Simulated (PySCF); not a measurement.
Gas-phase reaction: 2 CH2NH + 2 C3H8 → 2 CH3NH2 + 3 C2H4

Energies from PySCF, thermal terms from the rigid-rotor harmonic-oscillator model, ideal gas at 1 bar. † marks an energy on the PBE0/def2-TZVP geometry and frequencies; other levels use their own. MP2 and CCSD(T) freeze the core. 6-31G* has spherical d functions here. All species are closed-shell singlets. B3LYP is the form with VWN-RPA correlation. CH2NH: computed as isolated molecules; such fragments, hydroxides, amides, oligomers or adducts are transient or little studied in the gas. MP2 isn't extrapolated to the basis-set limit; its ΔH°(298 K) is 199.3 kJ in def2-SVP and 165.7 kJ in def2-TZVPP. CCSD(T) isn't extrapolated to the basis-set limit; its ΔH°(298 K) is 186.4 kJ in def2-SVP and 155.9 kJ in def2-TZVPP. The harmonic model lacks anharmonicity and excited electronic states, which grow with temperature; levels with a mode under 35 cm⁻¹ are left out. Internal rotation in C3H8, CH3NH2 is treated as a harmonic vibration of one conformer, which makes the entropy rough.

```csv
level,"ΔE electronic, kJ","ΔH°(298 K), kJ","ΔS°(298 K), J/K","ΔG°(1200 K), kJ"
B3LYP/6-31G*,194,184,146,8
B3LYP/def2-TZVP†,142,134,147,-42
CCSD(T)/def2-SVP†,195,186,147,10
CCSD(T)/def2-TZVPP†,164,156,147,-20
HF/def2-TZVP†,137,129,147,-48
M06-2X/def2-TZVP†,162,153,147,-23
MP2/def2-SVP†,208,199,147,23
PBE0/def2-TZVP,173,165,147,-12
LDA/def2-TZVP†,198,190,147,13
ωB97X-V/def2-TZVP†,181,172,147,-4
```
ΔH° is lowest at HF/def2-TZVP† and highest at MP2/def2-SVP†. No reference value is set beside these.
